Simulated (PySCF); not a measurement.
Gas-phase reaction: 3 Si2O2 + 4 ClO → 2 SiOCl2 + 4 SiO2

Energies from PySCF (xtb for GFN2), thermal terms from the rigid-rotor harmonic-oscillator model, ideal gas at 1 bar. † marks an energy on the PBE0/def2-TZVP geometry and frequencies; other levels use their own. 6-31G* has spherical d functions here. Open shells (unrestricted): ClO (multiplicity 2, electronic degeneracy 4); the rest are closed-shell singlets. GFN2 has no spin-polarisation term. Spin-orbit splitting is ignored; it lowers the true energy and changes the entropy of ClO. B3LYP is the form with VWN-RPA correlation. Si2O2, SiOCl2: computed as isolated molecules; such fragments, hydroxides, amides, oligomers or adducts are transient or little studied in the gas. The harmonic model lacks anharmonicity and excited electronic states, which grow with temperature; levels with a mode under 35 cm⁻¹ are left out.

| level | ΔE electronic, kJ | ΔH°(298 K), kJ | ΔS°(298 K), J/K | ΔG°(600 K), kJ |
|---|---|---|---|---|
| B3LYP/6-31G* | -1022 | -1000 | -190 | -887 |
| BLYP/def2-TZVP† | -1178 | -1157 | -190 | -1044 |
| GFN2-xTB | -2806 | -2767 | -205 | -2643 |
| M06-2X/def2-TZVP† | -1084 | -1062 | -190 | -949 |
| PBE/def2-SVP | -1165 | -1144 | -196 | -1027 |
| PBE/def2-TZVP† | -1167 | -1146 | -190 | -1032 |
| PBE0/def2-TZVP | -1092 | -1071 | -190 | -957 |
| LDA/def2-TZVP† | -1181 | -1160 | -190 | -1047 |
| ωB97M-V/def2-TZVP† | -1085 | -1064 | -190 | -951 |
ΔH° is lowest at GFN2-xTB and highest at B3LYP/6-31G*. No reference value is set beside these.
